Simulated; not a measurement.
Input and output of a relaxation of the atoms for a (001) slab of CuAu (cut from a parent of space group no. 123; 6 atoms in the cell).

Method: PBE, PAW files (plane waves).

```xyz
6
Lattice="2.7985 0.0000 0.0000 0.0000 2.7985 0.0000 0.0000 0.0000 24.9540" Properties=species:S:1:pos:R:3 pbc="T T T"
Cu     1.3993     1.3993     8.0000
Cu     1.3993     1.3993    11.5816
Cu     1.3993     1.3993    15.1632
Au     0.0000     0.0000     9.7908
Au     0.0000     0.0000    13.3724
Au     0.0000     0.0000    16.9540
```

Reference input (self-consistent single point, DFT, PBE, plane waves, PAW files): basis.ecutwfc = 30.9 Ry; kpoints.mp_grid.grid = 9 9 1; hamiltonian.xc = pbe; hamiltonian.pseudopotentials = {kind: paw} (an earlier, softer set of the program's PAW files); scf.occupations.method = cold; scf.occupations.width = 0.0073 Ry. This run's input differs from it in these lines:

```diff
@@ -27,2 +27,3 @@
     width: 0.0073 Ry
+relax: {}
 output:
```

Log, with long lists cut:

```
   [... SCF lines of the steps left out ...]
relax step   1: F+E_penalty+E_count = -59328.23377055 eV  Δ(F+E_penalty+E_count) = +0.000e0 eV  max|allowed force component| = 4.085e-1 eV/Å  Δτ_max = 0.0000 Å  (14 SCF iters, dr2 threshold 2.50e-6 eV, accepted)
relax step   2: F+E_penalty+E_count = -59328.32983773 eV  Δ(F+E_penalty+E_count) = -9.607e-2 eV  max|allowed force component| = 3.180e-2 eV/Å  Δτ_max = 0.1941 Å  (9 SCF iters, dr2 threshold 1.04e-5 eV, accepted)
relax step   3: F+E_penalty+E_count = -59328.33014329 eV  Δ(F+E_penalty+E_count) = -3.056e-4 eV  max|allowed force component| = 4.776e-3 eV/Å  Δτ_max = 0.0111 Å  (10 SCF iters, accepted)
the relaxation is at rest under the 8 symmetry operations that the run kept from its start: a minimum is not shown …
Stability not checked (fill_not_monotonic)
Free energy (F): -59328.330143 eV
Internal energy: -59328.331315 eV  (E = F + TS)
E sigma→0 (E₀):  -59328.330534 eV
Entropy (-TS):   0.001172 eV (0.195 meV/atom)
Fermi energy:    5.648922 eV
--- Forces (eV/Å), atoms counted from 1 ---
  atom   1  Cu    -0.00000000     0.00000000     0.00088149
   [... lines left out ...]
  atoms:
    - { symbol: Cu, position: [0.5, 0.5, 0.31285160068285434] }
    - { symbol: Cu, position: [0.5, 0.5, 0.4619443244476313] }
    - { symbol: Cu, position: [0.5, 0.5, 0.6140274685976007] }
    - { symbol: Au, position: [9.74491945744307e-35, 0.0, 0.38577963125773734] }
    - { symbol: Au, position: [-7.352373714788082e-35, 0.0, 0.5377715259828822] }
    - { symbol: Au, position: [-5.73942152872854e-35, 0.0, 0.6876254490312941] }
```

The run converged. 

Summary of the result:
```
Property                                                  Value
-----------------------------------------------  --------------
Free energy E − TS (on the zero of these files)  -59328.3301 eV
Fermi level (on the code's own zero)                    5.65 eV
Pressure averaged over the cell with its vacuum        0.13 GPa
Largest force (vector length)                        0.005 eV/Å
Relaxation steps                                              3
```

The starting cell comes from a database of computed structures (which also holds hypothetical and non-ambient phases and stackings), without a prior relaxation at this level. The slab is cut from that crystal, and its faces start unrelaxed. Its lattice was rescaled in the plane by a random factor within 2.5 % of one. Spin polarisation is off. The two faces of this cut differ, and no dipole correction was used. The relaxation keeps the symmetry of its start, so its end need not be a minimum.

Cost on one core of a shared machine: roughly 90 s.

Keys are those of the program.
